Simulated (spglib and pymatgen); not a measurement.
**CsNdNb₂O₇: one structure**

```yaml
crystal:
  lattice:
    - [11.46714, 0.00000, 0.00000]
    - [0.00000, 5.50022, 0.00000]
    - [0.00000, 0.00000, 5.56824]
  atoms:
    - { symbol: Cs, position: [0.50000, 0.73934, 0.74865] }
    - { symbol: Cs, position: [0.50000, 0.26066, 0.24865] }
    - { symbol: Nd, position: [0.00000, 0.25044, 0.28181] }
    - { symbol: Nd, position: [0.00000, 0.74956, 0.78181] }
    - { symbol: Nb, position: [0.20032, 0.74886, 0.24158] }
    - { symbol: Nb, position: [0.79968, 0.25114, 0.74158] }
    - { symbol: Nb, position: [0.79968, 0.74886, 0.24158] }
    - { symbol: Nb, position: [0.20032, 0.25114, 0.74158] }
    - { symbol: O, position: [0.85806, 0.03394, 0.01061] }
    - { symbol: O, position: [0.14194, 0.96606, 0.51061] }
    - { symbol: O, position: [0.14194, 0.03394, 0.01061] }
    - { symbol: O, position: [0.85806, 0.96606, 0.51061] }
    - { symbol: O, position: [0.00000, 0.67082, 0.20680] }
    - { symbol: O, position: [0.00000, 0.32918, 0.70680] }
    - { symbol: O, position: [0.64500, 0.80157, 0.24750] }
    - { symbol: O, position: [0.35500, 0.19843, 0.74750] }
    - { symbol: O, position: [0.35500, 0.80157, 0.24750] }
    - { symbol: O, position: [0.64500, 0.19843, 0.74750] }
    - { symbol: O, position: [0.80949, 0.55373, 0.92633] }
    - { symbol: O, position: [0.19051, 0.44627, 0.42633] }
    - { symbol: O, position: [0.19051, 0.55373, 0.92633] }
    - { symbol: O, position: [0.80949, 0.44627, 0.42633] }
```

### Question
Give it as an XYZ file.

### Answer

```xyz
22
Lattice="11.4671 0.0000 0.0000 0.0000 5.5002 0.0000 0.0000 0.0000 5.5682" Properties=species:S:1:pos:R:3 pbc="T T T"
Cs     5.7336     4.0665     4.1687
Cs     5.7336     1.4337     1.3845
Nd     0.0000     1.3775     1.5692
Nd     0.0000     4.1227     4.3533
Nb     2.2971     4.1189     1.3452
Nb     9.1700     1.3813     4.1293
Nb     9.1700     4.1189     1.3452
Nb     2.2971     1.3813     4.1293
O      9.8395     0.1867     0.0591
O      1.6276     5.3135     2.8432
O      1.6276     0.1867     0.0591
O      9.8395     5.3135     2.8432
O      0.0000     3.6897     1.1515
O      0.0000     1.8106     3.9356
O      7.3963     4.4088     1.3781
O      4.0708     1.0914     4.1623
O      4.0708     4.4088     1.3781
O      7.3963     1.0914     4.1623
O      9.2825     3.0456     5.1580
O      2.1846     2.4546     2.3739
O      2.1846     3.0456     5.1580
O      9.2825     2.4546     2.3739
```

The structure is the DFT-relaxed one (GGA, GGA+U or r2SCAN) of Materials Project entry mp-554929. Analysis: spglib and pymatgen, 0.01 Å.
